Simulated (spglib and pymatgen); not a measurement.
Space group Immm (No. 71); a = 4.3733 Å, b = 8.9513 Å, c = 16.2249 Å, α = 90.00°, β = 90.00°, γ = 90.00°

```csv
atom,site,symmetry,x,y,z
Nd,4j,mm2,0.0000,0.5000,0.2067
Nd,4g,m2m,0.0000,0.2599,0.0000
Ge,4i,mm2,0.0000,0.0000,0.4227
Ge,4j,mm2,0.5000,0.0000,0.0781
Ge,8l,m..,0.0000,0.1551,0.1993
Ir,8l,m..,0.0000,0.2531,0.3536
```

Task: List all atoms of the conventional cell.

Result: 32 atoms, in fractional coordinates:

| atom | x | y | z |
|---|---|---|---|
| Nd | 0.0000 | 0.5000 | 0.2067 |
| Nd | 0.0000 | 0.5000 | 0.7933 |
| Nd | 0.5000 | 0.0000 | 0.2933 |
| Nd | 0.5000 | 0.0000 | 0.7067 |
| Nd | 0.0000 | 0.2599 | 0.0000 |
| Nd | 0.0000 | 0.7401 | 0.0000 |
| Nd | 0.5000 | 0.2401 | 0.5000 |
| Nd | 0.5000 | 0.7599 | 0.5000 |
| Ge | 0.0000 | 0.0000 | 0.4227 |
| Ge | 0.0000 | 0.0000 | 0.5773 |
| Ge | 0.5000 | 0.5000 | 0.0773 |
| Ge | 0.5000 | 0.5000 | 0.9227 |
| Ge | 0.0000 | 0.5000 | 0.4219 |
| Ge | 0.0000 | 0.5000 | 0.5781 |
| Ge | 0.5000 | 0.0000 | 0.0781 |
| Ge | 0.5000 | 0.0000 | 0.9219 |
| Ge | 0.0000 | 0.1551 | 0.1993 |
| Ge | 0.0000 | 0.1551 | 0.8007 |
| Ge | 0.0000 | 0.8449 | 0.1993 |
| Ge | 0.0000 | 0.8449 | 0.8007 |
| Ge | 0.5000 | 0.3449 | 0.3007 |
| Ge | 0.5000 | 0.3449 | 0.6993 |
| Ge | 0.5000 | 0.6551 | 0.3007 |
| Ge | 0.5000 | 0.6551 | 0.6993 |
| Ir | 0.0000 | 0.2531 | 0.3536 |
| Ir | 0.0000 | 0.2531 | 0.6464 |
| Ir | 0.0000 | 0.7469 | 0.3536 |
| Ir | 0.0000 | 0.7469 | 0.6464 |
| Ir | 0.5000 | 0.2469 | 0.1464 |
| Ir | 0.5000 | 0.2469 | 0.8536 |
| Ir | 0.5000 | 0.7531 | 0.1464 |
| Ir | 0.5000 | 0.7531 | 0.8536 |

The structure is the DFT-relaxed one (GGA, GGA+U or r2SCAN) of Materials Project entry mp-542593. Analysis: spglib and pymatgen, 0.01 Å.
